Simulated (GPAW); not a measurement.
# Ti on a Zr site in ZrB: the Ti K absorption edge, part 2 of 3

What would an atomic-resolution core-loss or X-ray measurement see at and around this defect? System: Ti on a Zr site in ZrB.

GPAW 26.7.0; X-ray absorption from dipole matrix elements to empty bands, plane-wave PAW PBE.

So far. Step 3 (Ground state of the crystal): The mesh shows no gap, so the system is treated as a metal and the core electron is put at the Fermi level (neutral cell).

## (5) Spectrum with XCH, Ti atom 1

The holes are 6.6 Å apart. In GPAW the data set carries the hole's charge, so charge=0 means a charged cell and charge=-1 a neutral one. The excited electron is kept in the cell, where it fills the lowest empty states and screens the hole. After the field has converged, empty bands are computed with the density fixed and the dipole matrix elements are summed.

The absorber has 5 B at 2.25 Å and 1 B at 2.26 Å (octahedral; the defect atom itself).

xas.py

```python
import numpy as np
from ase import Atoms
from ase.parallel import parprint, paropen
from gpaw import GPAW, PW, FermiDirac, Mixer, MixerDif, setup_paths
from gpaw.test import gen
setup_paths.insert(0, '.')
gen('Ti', name='fch1s', xcname='PBE', corehole=(1, 0, 1), write_xml=True)
from gpaw.mpi import world
world.barrier()

atoms = Atoms('TiZr7B8',
    cell=[[0, 4.65, 4.65],
     [4.65, 0, 4.65],
     [4.65, 4.65, 0]],
    scaled_positions=[[0.9998428, 0.0006215, 0.0003925],
     [0.9996252, 0.0000542, 0.5007906],
     [0.9991001, 0.5009968, 0.0004916],
     [0.4991238, 0.0011002, 0.0004206],
     [0.9992833, 0.5011454, 0.5003792],
     [0.4988826, 0.0010725, 0.500724],
     [0.4995703, 0.5001108, 0.0008022],
     [0.5001198, 0.5007851, 0.5004256],
     [0.2487709, 0.2507378, 0.2505918],
     [0.2411921, 0.2438154, 0.758105],
     [0.2424538, 0.7576661, 0.2429096],
     [0.7582184, 0.241959, 0.242368],
     [0.2417202, 0.7581618, 0.7588216],
     [0.7581655, 0.242557, 0.7579978],
     [0.7579654, 0.7594449, 0.2417713],
     [0.7491147, 0.7504119, 0.7505653]],
    pbc=True)
atoms.calc = calc = GPAW(legacy_gpaw=True, mode=PW(400, force_complex_dtype=True), xc='PBE', setups={0: 'fch1s'},
    kpts={'size': (3, 3, 3), 'gamma': True}, occupations=FermiDirac(0.1),
    charge=-1, mixer=Mixer(0.1, 5, 50), maxiter=150,
    convergence={'density': 0.0001, 'eigenstates': 1e-6}, txt='scf.txt')
energy = atoms.get_potential_energy() + calc.get_reference_energy()
ef = calc.get_fermi_level()
out = dict(energy=energy, fermi=ef, forces=atoms.get_forces().tolist())
parprint(f'all-electron energy {energy:.4f} eV, Fermi level {ef:.4f} eV')
ev = np.array([[calc.get_eigenvalues(k, s) for k in range(len(calc.get_ibz_k_points()))] for s in range(calc.get_number_of_spins())])
out['homo'], out['lumo'], out['counts'] = ev[ev < ef].max(), ev[ev > ef].min(), sorted(set((ev < ef).sum((0, 2)).tolist()))
out['filled'] = (ev[:, 0] < ef).sum(1).tolist()

from ase.units import Ha
from gpaw.xas import dipole_matrix_elements
nb = int(calc.get_number_of_electrons() / 2) + 136
top, nb = nb, nb + 8 + nb // 12
nscf = calc.fixed_density(kpts={'size': (4, 4, 4), 'gamma': True}, nbands=nb,
    convergence={'bands': top, 'eigenstates': 5e-3}, maxiter=60, txt='nscf.txt')
cell = atoms.cell.array
ops = [cell.T @ U.T @ np.linalg.inv(cell.T) for U in nscf.wfs.kd.symmetry.op_scc]
E = np.arange(-6, 28, 0.1)
fwhm = np.interp(E, [4, 25], [0.94, 3.5])
Y, X, zero, highest = 0, 0, 1e9, 1e9
for spin in range(nscf.get_number_of_spins()):
    wfs = nscf.wfs
    mine = wfs.bd.get_slice()  # this rank's bands
    A = dipole_matrix_elements(wfs.setups[0])
    eps = np.zeros((wfs.kd.nibzkpts, nb))
    d = np.zeros((3, A.shape[1], wfs.kd.nibzkpts, nb), complex)
    for kpt in wfs.kpt_u:
        if kpt.s == spin and 0 in kpt.P_ani:
            eps[kpt.k, mine] = kpt.eps_n * Ha
            d[:, :, kpt.k, mine] = (kpt.weight * wfs.nspins / 2) ** 0.5 * np.inner(A, kpt.P_ani[0])
    world.sum(eps)
    world.sum(d)
    T = np.einsum('amkn,bmkn->abkn', d, d.conj()).real
    T = sum(np.einsum('ai,ijkn,bj->abkn', R, T, R) for R in ops) / len(ops)
    empty = eps > ef
    zero, highest = min(zero, eps[empty].min()), min(highest, eps[:, top - 1].min())
    lines = [(eps, T, empty)] if spin == 0 else lines + [(eps, T, empty)]
for eps, T, empty in lines:
    f = np.einsum('aakn->akn', T).reshape(3, -1)
    x = eps.ravel() - zero
    w = np.interp(x, E, fwhm) / 2.35482
    g = np.exp(-0.5 * ((E[:, None] - x) / w) ** 2) / (w * (2 * np.pi) ** 0.5)
    Y = Y + (f * empty.ravel()) @ g.T
    X = X + (f * ~empty.ravel()) @ g.T
out.update(E=E.round(2).tolist(), xas=Y.tolist(), xes=X.tolist(), zero=zero, valid=highest - zero, nk=len(eps), nb=nb)
for i in range(0, len(E), 10):
    parprint(f'{E[i]:7.2f}', *(f'{v:10.3e}' for v in Y[:, i]))
import json
with paropen('out.json', 'w') as f:
    json.dump(out, f)
```

The run is started by

```sh
$ OMP_NUM_THREADS=1 mpirun -n 4 gpaw python xas.py
```

Numbers of over 12 decimals in the logs are rounded to 6 here.

The log of the run:

```text
Input parameters:
  charge: -1
  convergence: {density: 0.0001,
                eigenstates: 1e-06}
  kpts: {gamma: True,
         size: (3, 3, 3)}
  maxiter: 150
  mixer: {backend: pulay,
          beta: 0.1,
          method: separate,
          nmaxold: 5,
          weight: 50}
  mode: {ecut: 400.0,
         force_complex_dtype: True,
         name: pw}
  occupations: {fixmagmom: False,
                name: fermi-dirac,
                width: 0.1}
  setups: {0: fch1s}
  xc: PBE

Initialize ...

[... PAW data sets ...]

Reference energy: -708839.341621  # eV

Spin-paired calculation

[... convergence settings ...]
Symmetries present (total): 1
  [... symmetry matrices ...]

27 k-points: 3 x 3 x 3 Monkhorst-Pack grid
14 k-points in the irreducible part of the Brillouin zone
       k-points in crystal coordinates                weights
   0:     0.00000000    0.00000000    0.00000000          1/27
   1:     0.00000000    0.00000000    0.33333333          2/27
   2:     0.00000000    0.33333333   -0.33333333          2/27
   3:     0.00000000    0.33333333    0.00000000          2/27
   4:     0.00000000    0.33333333    0.33333333          2/27
   5:     0.33333333   -0.33333333   -0.33333333          2/27
   6:     0.33333333   -0.33333333    0.00000000          2/27
   7:     0.33333333   -0.33333333    0.33333333          2/27
   8:     0.33333333    0.00000000   -0.33333333          2/27
   9:     0.33333333    0.00000000    0.00000000          2/27
          ...
  13:     0.33333333    0.33333333    0.33333333          2/27

Wave functions: Plane wave expansion
  Cutoff energy: 400.000 eV
  Number of coefficients (min, max): 3627, 3695
  Pulay-stress correction: 0.000000 eV/Ang^3 (de/decut=0.000000)
  Using FFTW library
  Wavefunction extrapolation:
    Improved wavefunction reuse through dual PAW basis

Occupation numbers: Fermi-Dirac:
  width: 0.1000  # eV

Eigensolver
   Davidson(niter=2)

Densities:
  Coarse grid: 32*32*32 grid
  Fine grid: 64*64*64 grid
  Total Charge: 0.000000

Density mixing:
  Method: separate
  Backend: pulay
  Linear mixing parameter: 0.1
  old densities: 5
  Width of damping distribution: 1.1
  Damping of long wavelength oscillations: 50

[... Hamiltonian set-up ...]
Number of atoms: 16
Number of atomic orbitals: 136
Number of bands in calculation: 77
Number of valence electrons: 121
Bands to converge: occupied

... initialized

Initializing position-dependent things.

Density initialized from atomic densities
Creating initial wave functions:
  77 bands from LCAO basis set

                     Zr    B
              Zr    B

               Zr    B
        Ti    B     Zr    B
             Zr   B

              Zr    B
       Zr    B

Atomic positions and initial magnetic moments

Positions:
   0 Ti     0.004715    4.651094    4.652159    ( 0.0000,  0.0000,  0.0000)
   1 Zr     2.328928    6.976933    4.648509    ( 0.0000,  0.0000,  0.0000)
   2 Zr     2.331921    4.648101    6.975451    ( 0.0000,  0.0000,  0.0000)
   3 Zr     0.007072    2.322881    2.326042    ( 0.0000,  0.0000,  0.0000)
   4 Zr     4.657089    6.973431    6.976993    ( 0.0000,  0.0000,  0.0000)
   5 Zr     2.333354    4.648171    2.324791    ( 0.0000,  0.0000,  0.0000)
   6 Zr     2.329245    2.326732    4.648517    ( 0.0000,  0.0000,  0.0000)
[...]
13 B      4.652580    7.050159    4.653360    ( 0.0000,  0.0000,  0.0000)
  14 B      4.655655    4.648776    7.055958    ( 0.0000,  0.0000,  0.0000)
  15 B      6.979544    6.973512    6.972799    ( 0.0000,  0.0000,  0.0000)

Unit cell:
           periodic     x           y           z      points  spacing
  1. axis:    yes    0.000000    4.650000    4.650000    32     0.1678
  2. axis:    yes    4.650000    0.000000    4.650000    32     0.1678
  3. axis:    yes    4.650000    4.650000    0.000000    32     0.1678

  Lengths:   6.576093   6.576093   6.576093
  Angles:   60.000000  60.000000  60.000000

Effective grid spacing dv^(1/3) = 0.1831

iter:   1  -148.376060
iter:   2  -135.328947   -0.50  -0.97
iter:   3  -131.925492   -1.19  -1.10
iter:   4  -131.671566   -0.22  -1.19
iter:   5  -128.769365   -1.21  -1.44
iter:   6  -128.932538   -2.48  -1.76
iter:   7  -129.164412   -1.24  -1.71
iter:   8  -128.855171   -1.64  -1.68
iter:   9  -128.867661   -2.19  -2.46
iter:  10  -128.856299c  -2.58  -2.48
iter:  11  -128.848543c  -3.65  -2.65
iter:  12  -128.848084c  -3.45  -2.94
iter:  13  -128.847637c  -4.71  -3.12
iter:  14  -128.847762c  -4.32  -3.30
iter:  15  -128.847531c  -5.07  -3.38
iter:  16  -128.847537c  -5.39  -3.58
iter:  17  -128.847595c  -5.41  -3.80
iter:  18  -128.847574c  -6.99c -4.25c

Converged after 18 iterations.

Dipole moment: (-0.730844, 0.016062, -0.089356) |e|*Ang

Energy contributions relative to reference atoms: (reference = -708839.341621)

Kinetic:       +207.743274
Potential:     -188.680347
External:        +0.000000
XC:            -149.342909
Entropy (-ST):   -0.148713
Local:           +1.506765
SIC:             +0.000000
--------------------------
Free energy:   -128.921930
Extrapolated:  -128.847574

Showing only first 2 kpts
 Kpt  Band  Eigenvalues  Occupancy
  0    58     11.21099    0.00000
  0    59     11.21124    0.00000
  0    60     11.21181    0.00000
  0    61     11.96482    0.00000

  1    58      9.88186    0.53881
  1    59     10.38038    0.00503
  1    60     10.38641    0.00474
[...]
Fermi level: 9.78210

No gap
No difference between direct/indirect transitions

Forces in eV/Ang:
  0 Ti    0.00253   -0.00326   -0.00210
  1 Zr    0.00609   -0.01419    0.01711
  2 Zr   -0.00770    0.01686    0.00033
  3 Zr   -0.03024    0.01456    0.00192
  4 Zr   -0.03092    0.00851   -0.00781
  5 Zr   -0.02796    0.01535    0.01032
  6 Zr    0.00089   -0.00599    0.01679
[...]
13 B     0.01737    0.67296   -0.02091
 14 B     0.02165   -0.00501    0.63820
 15 B     0.02963   -0.00501    0.00810
Scalar-relativistic atomic PBE calculation for Ti (Titanium, Z=22)
Core hole in 1s state (1s occupation: 1.0)
600 radial gridpoints.
|------------------------------------------------|
|------------------------------------------------|
[... the atom generator's iteration count ...]

Energy contributions:
-------------------------
Kinetic:     +674.447474
XC:           -35.419629
Potential:  -1308.910167
-------------------------
Total:       -669.882321

state      eigenvalue         ekin         rmax
-----------------------------------------------
1s^1.0 :  -188.328446   241.595575        0.045
2s^2.0 :   -22.066272    44.136720        0.261
2p^6.0 :   -19.008306    43.727640        0.209
3s^2.0 :    -2.998602     9.442615        0.829
3p^6.0 :    -2.109826     8.339293        0.841
3d^2.0 :    -0.656112     5.317940        0.856
4s^2.0 :    -0.453889     1.327875        2.530
4p^0.0 :    -0.294989     0.947178        2.971
-----------------------------------------------
(units: Bohr and Hartree)

Generating PAW setup
Kinetic energy of the core from tauc = 595.323382
Cutoffs:
rc(s)=2.400
rc(p)=2.000
rc(d)=2.000
rc(vbar)=1.800
rc(comp)=2.300
rc(nct)=2.400

Kinetic energy of the core states: 592.234858
Charge: 1.0
Core electrons: 9.0
Valence electrons: 12.0
Pseudo-core charge: 0.000000
Shape function alpha=1.890
Pseudo-electron charge 5.313599
state    eigenvalue         norm
--------------------------------
3s(2) :    -2.998602     0.216592
4s(2) :    -0.453889     1.019903
3p(6) :    -2.109826     0.333325
4p(0) :    -0.294989     0.968752
3d(2) :    -0.656112     0.420330
*d    :     0.343888
--------------------------------

Diagonalizing with gridspacing h=0.050

state   all-electron     PAW
-------------------------------
3s:      -2.998602    -2.998884
3p:      -2.109826    -2.110472
3d:      -0.656112    -0.656704
*f:                   -0.028297
-------------------------------
all-electron energy -708968.1892 eV, Fermi level 9.7821 eV
[...]
25.00  4.956e-07  4.945e-07  4.955e-07
  26.00  5.153e-07  5.148e-07  5.152e-07
  27.00  5.343e-07  5.335e-07  5.341e-07
```

Run time: 3.4 min. Hardware: 4 MPI ranks of Arm Neoverse V1, shared host; peak memory 0.57 GiB.

The Ti K spectrum, Ti atom 1, excited-electron core hole (neutral cell) (energy from the lowest empty level; intensity scaled to a mean of 1 over the first 20 eV):

| E (eV) | intensity |
| --- | --- |
| -2.0 | 0.00 |
| -1.5 | 0.00 |
| -1.0 | 0.01 |
| -0.5 | 0.08 |
| 0.0 | 0.23 |
| 0.5 | 0.30 |
| 1.0 | 0.33 |
| 1.5 | 0.38 |
| 2.0 | 0.47 |
| 2.5 | 0.31 |
| 3.0 | 0.26 |
| 3.5 | 0.33 |
| 4.0 | 0.35 |
| 4.5 | 0.34 |
| 5.0 | 0.41 |
| 5.5 | 0.51 |
| 6.0 | 0.61 |
| 6.5 | 0.68 |
| 7.0 | 0.65 |
| 7.5 | 0.74 |
| 8.0 | 0.98 |
| 8.5 | 1.04 |
| 9.0 | 0.83 |
| 9.5 | 0.67 |
| 10.0 | 0.70 |
| 10.5 | 0.81 |
| 11.0 | 0.89 |
| 11.5 | 0.95 |
| 12.0 | 1.00 |
| 12.5 | 1.05 |
| 13.0 | 1.13 |
| 13.5 | 1.26 |
| 14.0 | 1.46 |
| 14.5 | 1.67 |
| 15.0 | 1.82 |
| 15.5 | 1.88 |
| 16.0 | 1.87 |
| 16.5 | 1.85 |
| 17.0 | 1.83 |
| 17.5 | 1.83 |
| 18.0 | 1.80 |
| 18.5 | 1.75 |
| 19.0 | 1.68 |
| 19.5 | 1.62 |
| 20.0 | 1.59 |
| 20.5 | 1.57 |
| 21.0 | 1.57 |
| 21.5 | 1.56 |
| 22.0 | 1.53 |
| 22.5 | 1.49 |
| 23.0 | 1.44 |
| 23.5 | 1.40 |
| 24.0 | 1.39 |
| 24.5 | 1.39 |
| 25.0 | 1.40 |
| 25.5 | 1.43 |
| 26.0 | 1.46 |
| 26.5 | 1.49 |
| 27.0 | 1.51 |
| 27.5 | 1.52 |

Main maxima below 27 eV (height): 2.0 eV (0.47), 8.3 eV (1.06) and 15.6 eV (1.88). A K edge sees empty p states. The weak features of the first eV are p character mixed into the empty d bands; the main 4p edge lies above them.

The total-energy difference is 4982.03 eV. One term is added: -22.82 eV, since the hole is spin-paired here and a spin-polarised one costs that much less in the free atom (computed apart). The photon energy is then 4959.21 eV. The tabulated edge of the element is 4966 eV. The functional leaves an error of a few eV in such absolute values.

## (6) Reference energy of the cell

The absorbing element, whose data set is made anew, changes for the next run, so it gets a reference energy of its own.

scf.py

```python
import numpy as np
from ase import Atoms
from ase.parallel import parprint, paropen
from gpaw import GPAW, PW, FermiDirac, Mixer, MixerDif, setup_paths
from gpaw.test import gen
setup_paths.insert(0, '.')
gen('B', name='nch1s', xcname='PBE', corehole=(1, 0, 0), write_xml=True)
from gpaw.mpi import world
world.barrier()

atoms = Atoms('TiZr7B8',
    cell=[[0, 4.65, 4.65],
     [4.65, 0, 4.65],
     [4.65, 4.65, 0]],
    scaled_positions=[[0.9998428, 0.0006215, 0.0003925],
     [0.9996252, 0.0000542, 0.5007906],
     [0.9991001, 0.5009968, 0.0004916],
     [0.4991238, 0.0011002, 0.0004206],
     [0.9992833, 0.5011454, 0.5003792],
     [0.4988826, 0.0010725, 0.500724],
     [0.4995703, 0.5001108, 0.0008022],
     [0.5001198, 0.5007851, 0.5004256],
     [0.2487709, 0.2507378, 0.2505918],
     [0.2411921, 0.2438154, 0.758105],
     [0.2424538, 0.7576661, 0.2429096],
     [0.7582184, 0.241959, 0.242368],
     [0.2417202, 0.7581618, 0.7588216],
     [0.7581655, 0.242557, 0.7579978],
     [0.7579654, 0.7594449, 0.2417713],
     [0.7491147, 0.7504119, 0.7505653]],
    pbc=True)
atoms.calc = calc = GPAW(legacy_gpaw=True, mode=PW(400, force_complex_dtype=True), xc='PBE', setups={11: 'nch1s'},
    kpts={'size': (3, 3, 3), 'gamma': True}, occupations=FermiDirac(0.1),
    charge=0, mixer=Mixer(0.1, 5, 50), maxiter=150,
    convergence={'density': 0.0001, 'eigenstates': 1e-6}, txt='scf.txt')
energy = atoms.get_potential_energy() + calc.get_reference_energy()
ef = calc.get_fermi_level()
out = dict(energy=energy, fermi=ef, forces=atoms.get_forces().tolist())
parprint(f'all-electron energy {energy:.4f} eV, Fermi level {ef:.4f} eV')
ev = np.array([[calc.get_eigenvalues(k, s) for k in range(len(calc.get_ibz_k_points()))] for s in range(calc.get_number_of_spins())])
out['homo'], out['lumo'], out['counts'] = ev[ev < ef].max(), ev[ev > ef].min(), sorted(set((ev < ef).sum((0, 2)).tolist()))
out['filled'] = (ev[:, 0] < ef).sum(1).tolist()
import json
with paropen('out.json', 'w') as f:
    json.dump(out, f)
```

The run is started by

```sh
$ OMP_NUM_THREADS=1 mpirun -n 4 gpaw python scf.py
```

The log of the run:

```text
Input parameters:
  convergence: {density: 0.0001,
                eigenstates: 1e-06}
  kpts: {gamma: True,
         size: (3, 3, 3)}
  maxiter: 150
  mixer: {backend: pulay,
          beta: 0.1,
          method: separate,
          nmaxold: 5,
          weight: 50}
  mode: {ecut: 400.0,
         force_complex_dtype: True,
         name: pw}
  occupations: {fixmagmom: False,
                name: fermi-dirac,
[...]
2s(2) :    -0.347030     1.005232
*s    :     0.652970
2p(1) :    -0.132526     0.982729
*p    :     0.867474
*d    :     0.000000
--------------------------------

Diagonalizing with gridspacing h=0.050

state   all-electron     PAW
-------------------------------
2s:      -0.347030    -0.347449
2p:      -0.132526    -0.132867
*d:                    0.040435
*f:                    0.071313
-------------------------------
all-electron energy -713950.2194 eV, Fermi level 9.6851 eV
[key lines of the parts left out:]
Converged after 18 iterations.
Dipole moment: (-0.734039, 0.015056, -0.091160) |e|*Ang
Free energy:   -115.430077
Fermi level: 9.68506
```

Wall time 49 s (4 MPI ranks); peak memory 0.33 GiB.

Reference energy: -713950.219 eV with the cores included.

(Continued in part 3 of 3.)

[Banner, clock and machine lines of the logs are left out without a mark of their own.]

[Logs are printed without paths, hosts, clocks, repeated set-up lines and the standing remarks that a program may print on its own settings, such as how far it seeks lower states.]

[Hosts, paths, dates, database ids (printed as entryN), source tags and the programs' standing remarks are cut or masked in the printed files.]

[Lists of maxima count a maximum above −3 eV only where it reaches 4 % of the highest in the window and stands out from its surroundings by 2 % of it (1.5 % where it reaches 55 %); shoulders and weaker maxima are passed over, and of the rest the first, up to two pre-edge ones and the few strongest are named.]
